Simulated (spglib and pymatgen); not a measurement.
Simulated powder pattern, Fe Kα, λ = 1.93735 Å (kinematic, ideal powder, no thermal factors, no anomalous dispersion; the 14 strongest lines at most, above 1 %, up to 2θ = 90°):

```csv
2θ (°),I/Imax (%)
13.08,74
39.09,100
39.10,100
40.56,88
49.01,16
54.20,11
58.69,20
58.72,20
62.30,8.4
62.31,8.5
69.84,30
72.80,34
72.82,35
87.77,14
```

Question: To which candidate does the pattern belong?
(A) LaGd3(BrO)4, Amm2 (No. 38), a = 3.9511 Å, b = 7.9067 Å, c = 17.0099 Å, α = β = γ = 90.00°
(B) La4Br3ClO4, Amm2 (No. 38), a = 4.1585 Å, b = 8.3190 Å, c = 14.8937 Å, α = β = γ = 90.00°
(C) La3Gd(BrO)4, P4mm (No. 99), a = b = 4.1079 Å, c = 15.3429 Å, α = β = γ = 90.00°
(D) La2BrClO2, P4mm (No. 99), a = b = 4.1431 Å, c = 7.3054 Å, α = β = γ = 90.00°

Answer: A, LaGd3(BrO)4, Amm2 (No. 38), a = 3.9511 Å, b = 7.9067 Å, c = 17.0099 Å, α = β = γ = 90.00°

Other candidates: La3Gd(BrO)4, DFT-relaxed, Materials Project mp-1225825; La4Br3ClO4, DFT-relaxed, Materials Project mp-1223049; La2BrClO2, DFT-relaxed, Materials Project mp-1223223.

The structure is the DFT-relaxed one (GGA, GGA+U or r2SCAN) of Materials Project entry mp-1222951. Analysis: spglib and pymatgen, 0.01 Å.
